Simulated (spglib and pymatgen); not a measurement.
This cell was written in a non-standard basis with a shifted origin.

```cif
data_Ag4Lu2
_chemical_formula_sum 'Ag4 Lu2'
_space_group_name_H-M_alt 'P 1'
_space_group_IT_number 1
_cell_length_a 7.32005
_cell_length_b 5.20721
_cell_length_c 5.20721
_cell_angle_alpha 59.208
_cell_angle_beta 44.654
_cell_angle_gamma 68.644
loop_
_space_group_symop_operation_xyz
  'x, y, z'
loop_
_atom_site_label
_atom_site_type_symbol
_atom_site_fract_x
_atom_site_fract_y
_atom_site_fract_z
_atom_site_occupancy
Ag1 Ag 0.82925 0.75782 0.35121 1
Ag2 Ag 0.82925 0.09460 0.68799 1
Ag3 Ag 0.32925 0.59460 0.68799 1
Ag4 Ag 0.32925 0.25782 0.35121 1
Lu1 Lu 0.82925 0.42621 0.01960 1
Lu2 Lu 0.32925 0.92621 0.01960 1
```

Question: Find the space group, the conventional cell and the occupied Wyckoff positions.

Answer: Tetragonal, point group 4/mmm, Pearson symbol tI6; the primitive cell holds 3 atoms. Sites, in one of the equivalent choices of origin:

Space group I4/mmm (No. 139); a = 3.638 Å, b = 3.638 Å, c = 9.055 Å, α = 90.00°, β = 90.00°, γ = 90.00°

```csv
atom,site,symmetry,x,y,z
Lu,2a,4/mmm,0.0000,0.0000,0.0000
Ag,4e,4mm,0.0000,0.0000,0.3316
```

Coordinates from mp-1018131 of the Materials Project (computed, not measured). Worked out with spglib and pymatgen to 0.01 Å.
